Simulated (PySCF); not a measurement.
Gas-phase reaction: 3 SiHCl + 3 Cl₂ + Si₃O₃ → 3 SiCl₃OH + 3 Si

Energies from PySCF (xtb for GFN2), thermal terms from the rigid-rotor harmonic-oscillator model, ideal gas at 1 bar. † marks an energy on the PBE0/def2-TZVP geometry and frequencies; other levels use their own. CCSD(T) freezes the core. 6-31G* has spherical d functions here. Open shells (unrestricted): Si (multiplicity 3, electronic degeneracy 9); the rest are closed-shell singlets. GFN2 has no spin-polarisation term. Spin-orbit splitting is ignored; it lowers the true energy and changes the entropy of Si. B3LYP is the form with VWN-RPA correlation. SiHCl, Si₃O₃, SiCl₃OH: computed as isolated molecules; such fragments, hydroxides, amides, oligomers or adducts are transient or little studied in the gas. CCSD(T) isn't extrapolated to the basis-set limit; its ΔH°(298 K) is -641.5 kJ in def2-SVP and -584.1 kJ in def2-TZVPP. The harmonic model lacks anharmonicity and excited electronic states, which grow with temperature; levels with a mode under 35 cm⁻¹ are left out. Internal rotation in SiCl₃OH is treated as a harmonic vibration of one conformer, which makes the entropy rough. Soft modes under 120 cm⁻¹ make the harmonic entropy rough for Si₃O₃.

ΔH° and ΔS° at 298 K: B3LYP/def2-TZVP† -447 kJ, -190 J/K; CCSD(T)/def2-SVP† -642 kJ, -190 J/K; CCSD(T)/def2-TZVPP† -584 kJ, -190 J/K; GFN2-xTB 202 kJ, -172 J/K; HF/6-31G* -844 kJ, -195 J/K; HF/def2-TZVP† -832 kJ, -190 J/K.

With the heat capacities included, give log10 K (1 bar) at 500, 1200, 1600, 1800, 2500 K from B3LYP/def2-TZVP†, CCSD(T)/def2-SVP†, CCSD(T)/def2-TZVPP†, GFN2-xTB, HF/6-31G*, HF/def2-TZVP†.


```
T (K)  B3LYP/def2-TZVP†  CCSD(T)/def2-SVP†  CCSD(T)/def2-TZVPP†  GFN2-xTB  HF/6-31G*  HF/def2-TZVP†
-----  ----------------  -----------------  -------------------  --------  ---------  -------------
500                37.0               57.3                 51.3     -29.8       78.2           77.2
1200               10.7               19.2                 16.7     -16.5       27.7           27.5
1600                6.2               12.6                 10.7     -13.9       19.0           18.8
1800                4.8               10.4                  8.7     -13.0       16.1           15.9
2500                1.6                5.7                  4.5     -10.9        9.7            9.7
```
